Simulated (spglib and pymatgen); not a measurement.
Space group C2/m (No. 12); a = 6.441 Å, b = 8.684 Å, c = 4.831 Å, α = γ = 90.00°, β = 101.53°

```
atom  site  symmetry       x       y       z
----  ----  --------  ------  ------  ------
Ni      4h         2  0.5000  0.1881  0.5000
As      4i         m  0.2575  0.5000  0.1034
O       2a       2/m  0.0000  0.0000  0.0000
O       4i         m  0.4083  0.0000  0.2271
O       8j         1  0.2619  0.3320  0.2899
```

Problem. List the strongest reflections for Cu Kα radiation (λ = 1.54184 Å).

Solution. Simulated powder pattern, Cu Kα, λ = 1.54184 Å (kinematic, ideal powder, no thermal factors, no anomalous dispersion; the 30 strongest lines at most, above 1 %, up to 2θ = 90°):

| 2θ (°) | I/Imax (%) | hkl |
|---|---|---|
| 17.37 | 14 | (110) |
| 20.46 | 11 | (020) |
| 27.70 | 51 | (111) |
| 27.89 | 100 | (021) |
| 30.75 | 45 | (-2 0 1) |
| 34.08 | 12 | (130) |
| 35.16 | 29 | (220) |
| 37.27 | 11 | (201) |
| 37.71 | 9.2 | (-1 3 1) |
| 39.29 | 12 | (-1 1 2) |
| 41.60 | 8.3 | (040) |
| 44.74 | 24 | (-3 1 1)+(112) |
| 46.00 | 8.9 | (041) |
| 48.01 | 12 | (-2 2 2) |
| 52.61 | 5.8 | (-2 4 1) |
| 54.25 | 28 | (132)+(-3 3 1) |
| 58.50 | 12 | (400)+(003) |
| 59.53 | 11 | (151) |
| 60.74 | 6.4 | (331) |
| 61.79 | 14 | (-3 3 2) |
| 61.96 | 7.9 | (-4 2 1) |
| 64.18 | 4.7 | (-2 2 3) |
| 64.37 | 8.1 | (060) |
| 64.59 | 6.2 | (113) |
| 66.52 | 11 | (-1 3 3) |
| 66.69 | 6.1 | (-1 5 2) |
| 69.95 | 6.2 | (421) |
| 70.61 | 7.4 | (-3 5 1)+(152) |
| 73.03 | 4.9 | (-2 6 1) |
| 87.09 | 4.6 | (153) |

Structure: Materials Project mp-22754, relaxed with DFT. Worked out with spglib and pymatgen to 0.01 Å.
